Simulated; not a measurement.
We look at the energy of the reaction as written. Reaction: 2 CrSBr (Pmmn) → cell A. The sign is products less reactants.

Cell A: a slab of CrSBr (Pmmn) cut along (001), 6 atoms, rectangular cell of 3.51 × 4.69 Å (16.5 Å²), symmetry Pmmn within 0.02 Å, 5.6 Å thick under 16 Å of vacuum, in-plane vectors held at the crystal's; planes from bottom to top: Br | CrS × 2 | Br; all atoms within 0.5 Å of the crystal's sites, in a cell too small to show a reconstruction; the host is a cell from a database of computed structures that this text hasn't matched to a measured one; spin state with PBE: parallel moments, net moment 6.0 μB a cell, k-point mesh 8×6×1.
```
CELL_PARAMETERS angstrom
      3.51256     0.00000     0.00000
      0.00000     4.69065     0.00000
      0.00000     0.00000    21.28904
ATOMIC_POSITIONS crystal
  Cr 0.50000 0.00000 0.45201
  Cr 0.00000 0.50000 0.54799
  S  0.50000 0.50000 0.47297
  S  0.00000 0.00000 0.52703
  Br 0.00000 0.00000 0.36781
  Br 0.50000 0.50000 0.63219
```

Reference: CrSBr (Pmmn), 6 atoms in the cell; this is a cell from a database of computed structures that this text hasn't matched to a measured one; spin state with PBE: parallel moments, net moment 6.0 μB a cell, k-point mesh 10×8×4 on the run's own vectors.
```
CELL_PARAMETERS angstrom
      3.51251     0.00000     0.00000
      0.00000     4.69137     0.00000
      0.00000     0.00000     7.91706
ATOMIC_POSITIONS crystal
  Cr 0.50000 0.00000 0.87134
  Cr 0.00000 0.50000 0.12866
  S  0.50000 0.50000 0.92642
  S  0.00000 0.00000 0.07358
  Br 0.00000 0.00000 0.64653
  Br 0.50000 0.50000 0.35347
```

Plane-wave PAW calculations with the program, its default PAW set, cutoff 420 eV, 500 eV for r2SCAN. The structures are at rest with PBE+D3(BJ), within the held lattices; other levels are single points on them. HSE06 runs on coarser k-point meshes, mended by the PBE difference between the two meshes. Neutral cells; Fermi-Dirac smearing of at most 0.05 eV in the solids, energies taken to zero width. The lattices are those relaxed with PBE+D3(BJ), so at other levels the solids can be strained, which adds to the spread. A dispersion term (D3(BJ), or D4 for r2SCAN) was computed beside these levels and is taken off wherever the name lacks it. Nuclei at rest; no vibrational terms. The structures are the rest points that the relaxations reached, not proven lowest. The d electrons get no Hubbard U. Spin states are those reached from the starting moments, not proven ground states. No correction for cell size. Where moments are parallel, another order may lie lower.

Levels: PBE, PBEsol, RPBE, r2SCAN, r2SCAN+D4, HSE06.

### Question
Do the levels agree on the sign?

### Answer
downhill: PBE (-0.08), RPBE (-0.22), HSE06 (-0.07); too close to call: PBEsol (0.02), r2SCAN (0.02); uphill: r2SCAN+D4 (0.20) (values in eV; within 0.05 eV of zero counts as too close to call). The levels shown span 0.42 eV, from RPBE (-0.22) to r2SCAN+D4 (0.20). They disagree on the sign.
